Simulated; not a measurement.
Cost against accuracy: basis.ecutwfc for InAs (Fm-3m, 2 atoms in the cell)

```
InAs
1.0
    0.00000     2.72896     2.72896
    2.72896     0.00000     2.72896
    2.72896     2.72896     0.00000
As In
1 1
Direct
  0.00000   0.00000   0.00000
  0.50000   0.50000   0.50000
```

Level of theory: PBE (plane waves, PAW).

Base settings: basis.ecutwfc = 420 eV; kpoints.mp_grid.grid = 5 5 5; hamiltonian.xc = pbe; hamiltonian.pseudopotentials = {kind: paw} (the program's default PAW files); scf.occupations.method = cold; scf.occupations.width = 0.1 eV.

Misses are taken against the tightest run, 840 eV, which need not be fully converged itself. The energy is the free energy per atom.

The count of work is k-points × plane waves × bands × iterations; it is no time, and leaves out set-up, grids and terms that scale otherwise. 

The program's pressure holds its estimate of the finite-basis (Pulay) stress, which hides part of the cutoff error; the uncorrected pressure shows it.

The starting cell was generated: these elements placed on a structure prototype, without a prior relaxation; it need not be a known phase or ordering of this composition. In the base run, with a pressure of about 14 GPa the cell is away from its equilibrium volume at this level. The program's pressure includes its estimate of the finite-basis (Pulay) stress. The run gives no clean gap (levels at the Fermi energy touch, overlap or are partly filled at this smearing), which alone does not show that the compound is a metal.

The runs (basis.ecutwfc): 170 eV | 210 eV | 295 eV | 335 eV | 380 eV | 420 eV | 485 eV | 545 eV | 630 eV | 735 eV | 840 eV.

Question: Which is the coarsest setting among those run that, with all tighter ones, holds the energy within 5 meV/atom of the reference, and what does it save?

Answer: 380 eV, off by 2.7 meV/atom; it needs 0.38 of the reference's count of work.

Question: Which is the coarsest setting among those run that, with all tighter ones, holds the energy within 2 meV/atom of the reference, and what does it save?

Answer: 420 eV, off by 1.5 meV/atom; its saving against the reference is no more than about a factor of 2 in the count of work.

Question: For at most 0.2 times the reference's count of work, which run misses the energy least?

Answer: 210 eV, with a miss of 4400 meV/atom at a count of 0.18.

Question: What does the step from 295 eV to 630 eV buy?

Answer: It takes the miss in the energy from 85 to 0.07 meV/atom, for 3.2 times the count of work.

```tsv
basis.ecutwfc	energy less reference (meV/atom)	pressure less reference (GPa)	uncorrected pressure less reference (GPa)	count of work / reference
170 eV	19100.40	10.66	-611.98	0.13
210 eV	4361.93	-0.80	-188.62	0.18
295 eV	85.38	0.23	-6.94	0.25
335 eV	10.19	0.05	-0.81	0.29
380 eV	2.66	0.05	-0.04	0.38
420 eV	1.49	0.02	-0.03	0.52
485 eV	0.40	0.01	-0.01	0.52
545 eV	0.18	0.00	0.00	0.65
630 eV	0.07	0.00	0.00	0.79
735 eV	0.03	0.00	0.00	0.99
840 eV	0.00	0.00	0.00	1.0
```

Keys are those of the program.
